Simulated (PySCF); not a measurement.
Gas-phase reaction: 3 GaCl + 3 H2 = GaCl3 + Ga2H6

Energies from PySCF, thermal terms from the rigid-rotor harmonic-oscillator model, ideal gas at 1 bar. † marks an energy on the PBE0/def2-TZVP geometry and frequencies; other levels use their own. 6-31G* has spherical d functions here. All species are closed-shell singlets. Ga: all electrons, no relativistic terms. Ga2H6: computed as isolated molecules; such fragments, hydroxides, amides, oligomers or adducts are transient or little studied in the gas.

PBE/def2-TZVP† gives ΔH°(298 K) = -41 kJ.

Question: What do BLYP/def2-TZVP†, LDA/def2-TZVP†, HF/6-31G* give?

Answer: BLYP/def2-TZVP†: 73 kJ; LDA/def2-TZVP†: -190 kJ; HF/6-31G*: -42 kJ. For scale, ΔH°(298 K) is -41 kJ at this level, -68 kJ at ωB97M-V/def2-TZVP†, and runs from -190 to 73 kJ over the 19 levels computed.
